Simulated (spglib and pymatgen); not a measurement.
Space group P6/mmm (No. 191); a = b = 4.952 Å, c = 2.968 Å, α = β = 90.00°, γ = 120.00°

```json
[
 {"atom": "Er", "site": "1a", "symmetry": "6/mmm", "x": "0.0000", "y": "0.0000", "z": "0.0000"},
 {"atom": "Co", "site": "3g", "symmetry": "mmm", "x": "0.5000", "y": "0.5000", "z": "0.5000"},
 {"atom": "B", "site": "2c", "symmetry": "-6m2", "x": "0.3333", "y": "0.6667", "z": "0.0000"}
]
```

Problem. Generate every atomic position in the conventional cell.

Solution. 6 atoms, in fractional coordinates:

| atom | x | y | z |
|---|---|---|---|
| Er | 0.0000 | 0.0000 | 0.0000 |
| Co | 0.0000 | 0.5000 | 0.5000 |
| Co | 0.5000 | 0.0000 | 0.5000 |
| Co | 0.5000 | 0.5000 | 0.5000 |
| B | 0.3333 | 0.6667 | 0.0000 |
| B | 0.6667 | 0.3333 | 0.0000 |

Structure: Materials Project mp-5353, relaxed with DFT. (spglib and pymatgen; tolerance 0.01 Å.)
